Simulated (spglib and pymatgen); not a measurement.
Simulated powder pattern, Fe Kα, λ = 1.93735 Å (kinematic, ideal powder, no thermal factors, no anomalous dispersion; the 14 strongest lines at most, above 1 %, up to 2θ = 90°):

```csv
2θ (°),I/Imax (%)
33.08,51
33.60,47
33.96,31
34.34,55
34.87,99
36.43,38
36.65,53
37.10,54
37.82,44
38.59,23
40.64,31
43.27,37
45.85,100
48.13,38
```

**Question.** To which candidate does the pattern belong?
A) Ba(FeSb3)4, Im-3 (No. 204), a = b = c = 9.2470 Å, α = β = γ = 90.00°
B) Ba3SbI3, I4₁32 (No. 214), a = b = c = 14.2061 Å, α = β = γ = 90.00°
C) Ba(Sb3Ru)4, Im-3 (No. 204), a = b = c = 9.3808 Å, α = β = γ = 90.00°
D) Ba11(CdSb2)6, C2/m (No. 12), a = 34.7025 Å, b = 4.9735 Å, c = 13.4222 Å, α = γ = 90.00°, β = 109.77°

**Answer.** D, Ba11(CdSb2)6, C2/m (No. 12), a = 34.7025 Å, b = 4.9735 Å, c = 13.4222 Å, α = γ = 90.00°, β = 109.77°

Other candidates: Ba3SbI3, DFT-relaxed, Materials Project mp-1214632; Ba(Sb3Ru)4, DFT-relaxed, Materials Project mp-9976; Ba(FeSb3)4, DFT-relaxed, Materials Project mp-1189647.

The structure is the DFT-relaxed one (GGA, GGA+U or r2SCAN) of Materials Project entry mp-570121. Analysis: spglib and pymatgen, 0.01 Å.
